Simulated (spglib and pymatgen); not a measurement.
```xyz
20
Lattice="5.3705 0.0000 0.0000 0.0000 5.6332 0.0000 -5.3379 0.0000 7.6771" Properties=species:S:1:pos:R:3 pbc="T T T"
Sm     0.1126     0.3615     5.7647
Sm    -0.0801     5.2718     1.9124
Sm    -2.7490     3.1781     5.7510
Sm     2.7816     2.4551     1.9261
Mn     2.6852     0.0000     0.0000
Mn     0.0163     2.8166     3.8385
Ni     0.0000     2.8166     0.0000
Ni    -2.6690     0.0000     3.8385
O      0.5270     2.9804     1.9877
O     -0.4944     2.6528     5.6894
O      2.1746     0.1638     1.8509
O     -2.1420     5.4694     5.8262
O     -1.5488     3.8924     3.4701
O      1.5814     1.7408     4.2070
O      4.2504     1.0758     0.3684
O     -4.2178     4.5575     7.3087
O     -3.6628     1.6195     7.2764
O      3.6954     4.0137     0.4007
O      1.0265     4.4361     4.2392
O     -0.9939     1.1971     3.4379
```

Q: Find the space group, the conventional cell and the occupied Wyckoff positions.

A: Monoclinic, point group 2/m, Pearson symbol mP20; the primitive cell holds 20 atoms. Sites, in one of the equivalent choices of origin:

Space group P2₁/c (No. 14); a = 5.370 Å, b = 5.633 Å, c = 9.350 Å, α = 90.00°, β = 124.81°, γ = 90.00°

```
atom  site  symmetry       x       y       z
----  ----  --------  ------  ------  ------
Sm      4e         1  0.2327  0.9358  0.2491
Mn      2b        -1  0.5000  0.5000  0.5000
Ni      2c        -1  0.0000  0.0000  0.5000
O       4e         1  0.6445  0.0291  0.2411
O       4e         1  0.8391  0.1910  0.0480
O       4e         1  0.2600  0.2125  0.4478
```

Coordinates from mp-555010 of the Materials Project (computed, not measured). (spglib and pymatgen; tolerance 0.01 Å.)
